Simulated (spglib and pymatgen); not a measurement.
La3Pb structure problem

```
CELL_PARAMETERS angstrom
      5.07332     0.00000     0.00000
      0.00000     5.07332     0.00000
      0.00000     0.00000     5.07332
ATOMIC_POSITIONS crystal
  La 0.50000 0.50000 0.00000
  La 0.00000 0.50000 0.50000
  La 0.50000 0.00000 0.50000
  Pb 0.00000 0.00000 0.00000
```

**Question.** Write the same structure as an XYZ file.

**Answer.** 
```xyz
4
Lattice="5.0733 0.0000 0.0000 0.0000 5.0733 0.0000 0.0000 0.0000 5.0733" Properties=species:S:1:pos:R:3 pbc="T T T"
La     2.5367     2.5367     0.0000
La     0.0000     2.5367     2.5367
La     2.5367     0.0000     2.5367
Pb     0.0000     0.0000     0.0000
```

Structure: Materials Project mp-867883, relaxed with DFT. Analysis: spglib and pymatgen, 0.01 Å.
